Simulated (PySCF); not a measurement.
Gas-phase reaction: N2H2 + 2 N + i-Si4H10 ⇌ 4 H2SiNH

Energies from PySCF, thermal terms from the rigid-rotor harmonic-oscillator model, ideal gas at 1 bar. † marks an energy on the PBE0/def2-TZVP geometry and frequencies; other levels use their own. MP2 freezes the core. Open shells (unrestricted): N (multiplicity 4); the rest are closed-shell singlets. B3LYP is the form with VWN-RPA correlation. H2SiNH: computed as isolated molecules; such fragments, hydroxides, amides, oligomers or adducts are transient or little studied in the gas. MP2 isn't extrapolated to the basis-set limit.

MP2/def2-SVP† gives ΔH°(298 K) = -507 kJ.

### Question
What do ωB97X-V/def2-TZVP†, B3LYP/def2-TZVP†, PBE0/def2-TZVP give?

### Answer
ωB97X-V/def2-TZVP†: -566 kJ; B3LYP/def2-TZVP†: -654 kJ; PBE0/def2-TZVP: -574 kJ. For scale, ΔH°(298 K) is -507 kJ at this level, -622 kJ at ωB97M-V/def2-TZVP†, and runs from -815 to 86 kJ over the 17 levels computed.
